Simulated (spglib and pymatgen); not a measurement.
Y₃Ni₁₃B₂ structure problem

A powder of Y$_{3}$Ni$_{13}$B$_{2}$ is hexagonal.

Simulated powder pattern, Cu Kα, λ = 1.54184 Å (kinematic, ideal powder, no thermal factors, no anomalous dispersion; the 18 strongest lines at most, above 1 %, up to 2θ = 90°):

```json
[
 {"2θ (°)": "32.43", "I/Imax (%)": "46"},
 {"2θ (°)": "36.43", "I/Imax (%)": "22"},
 {"2θ (°)": "40.16", "I/Imax (%)": "13"},
 {"2θ (°)": "41.61", "I/Imax (%)": "15"},
 {"2θ (°)": "42.32", "I/Imax (%)": "60"},
 {"2θ (°)": "44.46", "I/Imax (%)": "100"},
 {"2θ (°)": "45.65", "I/Imax (%)": "9.0"},
 {"2θ (°)": "46.96", "I/Imax (%)": "7.2"},
 {"2θ (°)": "49.56", "I/Imax (%)": "20"},
 {"2θ (°)": "50.46", "I/Imax (%)": "15"},
 {"2θ (°)": "60.85", "I/Imax (%)": "6.9"},
 {"2θ (°)": "63.05", "I/Imax (%)": "13"},
 {"2θ (°)": "63.82", "I/Imax (%)": "10"},
 {"2θ (°)": "67.91", "I/Imax (%)": "12"},
 {"2θ (°)": "71.16", "I/Imax (%)": "23"},
 {"2θ (°)": "77.39", "I/Imax (%)": "22"},
 {"2θ (°)": "80.87", "I/Imax (%)": "6.2"},
 {"2θ (°)": "84.64", "I/Imax (%)": "10"}
]
```

Task: Assign Miller indices and find the cell.

Result: Centring P, a = 4.9326 Å, b = 4.9326 Å, c = 10.8520 Å, α = 90.00°, β = 90.00°, γ = 120.00°. Lines: 32.43° (1 0 -1 3), 36.43° (1 1 -2 0), 40.16° (1 1 -2 2), 41.61° (0005), 42.32° (2 0 -2 0), 44.46° (1 1 -2 3), 45.65° (2 0 -2 2), 46.96° (1 0 -1 5), 49.56° (2 0 -2 3), 50.46° (0006), 60.85° (2 0 -2 5), 63.05° (2 1 -3 3), 63.82° (1 1 -2 6), 67.91° (2 0 -2 6), 71.16° (3 0 -3 3), 77.39° (2 2 -4 0), 80.87° (1 1 -2 8), 84.64° (2 0 -2 8). The structure behind the pattern has space group P6/mmm (No. 191); the lines alone need not fix it.

The structure is the DFT-relaxed one (GGA, GGA+U or r2SCAN) of Materials Project entry mp-567863. Analysis: spglib and pymatgen, 0.01 Å.
